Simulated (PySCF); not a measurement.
Mg(SeH)(OSiH3), SMILES [O]([Mg][SeH])[SiH3], singlet, CAM-B3LYP/def2-SVP optimised geometry.

```
8

Mg    -1.69    -2.01     2.70
Se    -2.55    -3.20     4.61
H     -3.40    -4.03     3.73
O     -1.04    -1.12     1.29
Si    -0.45    -0.31     0.00
H     -0.90     1.12     0.00
H     -0.90    -0.93    -1.28
H      1.04    -0.31     0.00
```

Density from CAM-B3LYP/def2-TZVP run with PySCF at that geometry.

Minimum of the electron density along straight lines between bonded atoms, close to the bond critical point (lines longer than 1.1 times the sum of covalent radii, or with two minima, are not listed):

```json
[
 {"bond": "Mg1–Se2", "length / Å": "2.409", "ρ at the minimum / e bohr⁻³": "(withheld)", "∇²ρ there / e bohr⁻⁵": "0.17", "position (fraction from the first atom)": "0.38"},
 {"bond": "Se2–H3", "length / Å": "1.472", "ρ at the minimum / e bohr⁻³": "0.171", "∇²ρ there / e bohr⁻⁵": "(withheld)", "position (fraction from the first atom)": "0.63"},
 {"bond": "Mg1–O4", "length / Å": "1.789", "ρ at the minimum / e bohr⁻³": "(withheld)", "∇²ρ there / e bohr⁻⁵": "0.67", "position (fraction from the first atom)": "0.45"},
 {"bond": "O4–Si5", "length / Å": "1.637", "ρ at the minimum / e bohr⁻³": "0.140", "∇²ρ there / e bohr⁻⁵": "0.83", "position (fraction from the first atom)": "0.59"},
 {"bond": "Si5–H6", "length / Å": "1.494", "ρ at the minimum / e bohr⁻³": "0.121", "∇²ρ there / e bohr⁻⁵": "0.14", "position (fraction from the first atom)": "0.49"},
 {"bond": "Si5–H7", "length / Å": "1.494", "ρ at the minimum / e bohr⁻³": "0.121", "∇²ρ there / e bohr⁻⁵": "0.14", "position (fraction from the first atom)": "0.49"},
 {"bond": "Si5–H8", "length / Å": "1.494", "ρ at the minimum / e bohr⁻³": "0.121", "∇²ρ there / e bohr⁻⁵": "0.14", "position (fraction from the first atom)": "0.49"}
]
```

**Question.** Complete the blanks.

**Answer.** 
- Mg1–Se2, ρ at the minimum / e bohr⁻³: 0.046
- Se2–H3, ∇²ρ there / e bohr⁻⁵: -0.28
- Mg1–O4, ρ at the minimum / e bohr⁻³: 0.078
